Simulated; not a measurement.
Input (B3LYP/LANL2DZ): The .json file is the Basis Set Exchange's LANL2DZ.

Input for the program:
```yaml
crystal:
  periodic: [false, false, false]
  atoms:
    - {symbol: Pb, position_ang: [0.01867900, -0.00786700, 0.25330400]}
    - {symbol: F, position_ang: [0.74587600, 1.44028000, -1.17159500]}
    - {symbol: F, position_ang: [-0.91606300, -1.36859800, -1.13628200]}
basis:
  gaussian:
    orbitals: LANL2DZ.json
hamiltonian:
  xc: {name: B3LYP}
total_charge: -1
magnetization: {spin_polarized: true, initial_magnetization: 1}
relax: {f_tol: 0.003, max_steps: 120}
```

Output:

```
Functional definition: B3LYP
integrals: 0.01 GiB planned
317 factors; integrals over basis functions are off by at most 1.1e-4 eV
mean field: 0.09 GiB planned
mean field evaluation 1: about -5531.8888 eV, gradient 7.4e0 eV
mean field evaluation 2: about -5531.6591 eV, gradient 1.2e1 eV
mean field evaluation 4: about -5532.1061 eV, gradient 2.1e-1 eV
mean field evaluation 8: about -5532.1383 eV, gradient 7.6e-3 eV
mean field -5532.13832336 eV, -203.3023335656 hartree, gradient 8.1e-6 eV, S^2 0.750565; 0 other end points of the search recorded, 0 dependent functions left out
the calculation of the forces begins
reference -5532.13852233 eV, -203.3023408773 hartree; 12, 11 occupied and 14, 15 virtual orbitals, 317 factors
relax step   1: F+E_penalty+E_count = -5532.13832336 eV  Δ(F+E_penalty+E_count) = +0.000e0 eV  max|allowed force component| = 8.810e-1 eV/Å  Δτ_max = 0.0000 Å  (25 SCF iters, accepted)
these checks for a lower state are left out or cut short: starts, cluster_reference, orbital_swaps, neighbouring_geometries, increment
integrals: 0.01 GiB planned
317 factors; integrals over basis functions are off by at most 9.9e-5 eV
mean field: 0.09 GiB planned
mean field evaluation 16: about -5532.1297 eV, gradient 2.1e0 eV
mean field -5532.17626137 eV, -203.3037277616 hartree, gradient 6.8e-6 eV, S^2 0.750565; 0 other end points of the search recorded, 0 dependent functions left out
the calculation of the forces begins
reference -5532.17645863 eV, -203.3037350109 hartree; 12, 11 occupied and 14, 15 virtual orbitals, 317 factors
relax step   2: F+E_penalty+E_count = -5532.17626137 eV  Δ(F+E_penalty+E_count) = -3.794e-2 eV  max|allowed force component| = 5.446e-2 eV/Å  Δτ_max = 0.0538 Å  (27 SCF iters, accepted)
these checks for a lower state are left out or cut short: starts, cluster_reference, orbital_swaps, neighbouring_geometries, increment
integrals: 0.01 GiB planned
317 factors; integrals over basis functions are off by at most 9.8e-5 eV
mean field: 0.09 GiB planned
mean field -5532.17856390 eV, -203.3038123780 hartree, gradient 1.4e-5 eV, S^2 0.750566; 0 other end points of the search recorded, 0 dependent functions left out
the calculation of the forces begins
reference -5532.17876125 eV, -203.3038196306 hartree; 12, 11 occupied and 14, 15 virtual orbitals, 317 factors
relax step   3: F+E_penalty+E_count = -5532.17856390 eV  Δ(F+E_penalty+E_count) = -2.303e-3 eV  max|allowed force component| = 1.907e-2 eV/Å  Δτ_max = 0.0223 Å  (22 SCF iters, accepted)
these checks for a lower state are left out or cut short: starts, cluster_reference, orbital_swaps, neighbouring_geometries, increment
integrals: 0.01 GiB planned
317 factors; integrals over basis functions are off by at most 1.0e-4 eV
mean field: 0.09 GiB planned
mean field evaluation 32: about -5532.1785 eV, gradient 1.6e-1 eV
mean field -5532.17882078 eV, -203.3038218181 hartree, gradient 6.3e-6 eV, S^2 0.750566; 0 other end points of the search recorded, 0 dependent functions left out
the calculation of the forces begins
reference -5532.17901809 eV, -203.3038290690 hartree; 12, 11 occupied and 14, 15 virtual orbitals, 317 factors
relax step   4: F+E_penalty+E_count = -5532.17882078 eV  Δ(F+E_penalty+E_count) = -2.569e-4 eV  max|allowed force component| = 5.597e-4 eV/Å  Δτ_max = 0.0108 Å  (22 SCF iters, accepted)
integrals: 0.01 GiB planned
317 factors; integrals over basis functions are off by at most 1.0e-4 eV
mean field: 0.09 GiB planned
mean field -5532.17882078 eV, -203.3038218181 hartree, gradient 6.3e-6 eV, S^2 0.750566; 1 other end points of the search recorded, 0 dependent functions left out
the calculation of the forces begins
reference -5532.17901809 eV, -203.3038290690 hartree; 12, 11 occupied and 14, 15 virtual orbitals, 317 factors
Total energy: -5532.17901809 eV, -203.3038290690 hartree
Atom 0 at     0.016199    -0.006822     0.219673 Å, force    -0.000041     0.000017    -0.000560 eV/Å
Atom 1 at     0.727640     1.406842    -1.154366 Å, force     0.000315     0.000489     0.000274 eV/Å
Atom 2 at    -0.895347    -1.336204    -1.119880 Å, force    -0.000274    -0.000506     0.000286 eV/Å
Dipole moment:     0.076586    -0.032257     1.038575 e Å
```

The dipole moment of an ion depends on the origin.

The geometry given is a B3LYP-D3(BJ)/def2-TZVP minimum.
